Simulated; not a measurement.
Calculation: frozen-core CCSD(T)/cc-pVDZ // r2SCAN-D4/def2-SVP run with an electronic-structure code. The restricted HF reference is unstable towards unrestricted orbitals.

Input for the program:
```yaml
crystal:
  periodic: [false, false, false]
  atoms:
    - { symbol: B, position_ang: [3.938406, -0.038615, 0.178946] }
    - { symbol: C, position_ang: [2.411642, -0.066124, 0.254137] }
    - { symbol: C, position_ang: [1.504591, 0.227418, -0.751823] }
    - { symbol: C, position_ang: [0.139546, 0.106581, -0.359251] }
    - { symbol: C, position_ang: [-1.02695, 0.326279, -1.117799] }
    - { symbol: C, position_ang: [-2.275614, 0.145009, -0.518801] }
    - { symbol: C, position_ang: [-3.469513, 0.364342, -1.2761] }
    - { symbol: N, position_ang: [-4.443529, 0.542807, -1.891049] }
    - { symbol: C, position_ang: [-2.375565, -0.257558, 0.843666] }
    - { symbol: C, position_ang: [-1.239839, -0.478201, 1.60522] }
    - { symbol: C, position_ang: [0.018944, -0.29707, 1.007143] }
    - { symbol: S, position_ang: [1.571483, -0.507594, 1.738129] }
    - { symbol: H, position_ang: [4.613689, -0.319739, 1.138435] }
    - { symbol: H, position_ang: [4.456909, 0.270942, -0.866608] }
    - { symbol: H, position_ang: [1.824909, 0.524221, -1.75371] }
    - { symbol: H, position_ang: [-0.95794, 0.635302, -2.163793] }
    - { symbol: H, position_ang: [-3.366902, -0.390904, 1.283144] }
    - { symbol: H, position_ang: [-1.32427, -0.787097, 2.650112] }
basis:
  gaussian: { orbitals: cc-pVDZ }
correlation:
  method: ccsd_t
```

Output:

```
Functional definition: HF
1912 factors; integrals over basis functions are off by at most 1.1e-3 eV
mean field evaluation 1: about -22333.8011 eV, gradient 4.2e1 eV
mean field evaluation 2: about -22334.3591 eV, gradient 4.2e1 eV
mean field evaluation 4: about -22340.1005 eV, gradient 8.9e0 eV
mean field evaluation 8: about -22340.3453 eV, gradient 6.4e-1 eV
mean field evaluation 16: about -22340.3486 eV, gradient 2.8e-6 eV
mean field -22340.34860743 eV, -820.9926684908 hartree, gradient 2.8e-6 eV, S^2 0.000000; 0 other end points of the search recorded, 0 dependent functions left out; unrestricted orbitals would lower it
16 core orbitals not correlated
reference -22340.34860743 eV, -820.9926684908 hartree; 28, 28 occupied and 158, 158 virtual orbitals, 1912 factors
second order -41.41302899 eV of doubles, -0.00000000 eV of singles
cycle   1  -41.03228460 eV  change    3.8e-1 eV  update   1.8e-1
cycle   2  -42.38768056 eV  change    -1.4e0 eV  update   5.9e-2
cycle   3  -42.70383792 eV  change   -3.2e-1 eV  update   2.8e-2
cycle   4  -42.70697376 eV  change   -3.1e-3 eV  update   9.0e-3
cycle   5  -42.70999970 eV  change   -3.0e-3 eV  update   5.5e-3
cycle   6  -42.71317234 eV  change   -3.2e-3 eV  update   2.1e-3
cycle   7  -42.71198645 eV  change    1.2e-3 eV  update   1.2e-3
cycle   8  -42.71161894 eV  change    3.7e-4 eV  update   5.2e-4
cycle   9  -42.71169855 eV  change   -8.0e-5 eV  update   2.5e-4
cycle  10  -42.71168335 eV  change    1.5e-5 eV  update   9.1e-5
cycle  11  -42.71155599 eV  change    1.3e-4 eV  update   4.2e-5
cycle  12  -42.71160846 eV  change   -5.2e-5 eV  update   2.2e-5
perturbative correction -2.08502858 eV, -0.0766233869 hartree
Total energy: -22385.14524446 eV, -822.6389145376 hartree
```

Cost: around 13 core-minutes (rough).
